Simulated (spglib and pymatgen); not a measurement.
Space group P4/nmm, origin choice 1 (No. 129); a = 3.559 Å, b = 3.559 Å, c = 8.708 Å, α = 90.00°, β = 90.00°, γ = 90.00°

```tsv
atom	site	symmetry	x	y	z
Hf	2c	4mm	0.5000	0.0000	0.2436
Si	2a	-4m2	0.0000	0.0000	0.0000
Se	2c	4mm	0.0000	0.5000	0.3675
```

In the conventional cell, repeated periodically, the Si atom at (0.0000, 0.0000, 0.0000) of the first cell is removed; no atom relaxes.

Give the symmetry of the changed crystal and its independent sites.

Tetragonal, point group -42m (order 8, from 16), Pearson symbol tP5. Sites in one of the equivalent settings:

Space group P-4m2 (No. 115); a = b = 3.559 Å, c = 8.708 Å, α = β = γ = 90.00°

```
atom  site  symmetry       x       y       z
----  ----  --------  ------  ------  ------
Hf      2g      2mm.  0.5000  0.0000  0.2436
Si      1b      -4m2  0.5000  0.5000  0.0000
Se      2g      2mm.  0.0000  0.5000  0.3675
```

Structure: Materials Project mp-13962, relaxed with DFT. By spglib and pymatgen, symprec 0.01 Å.
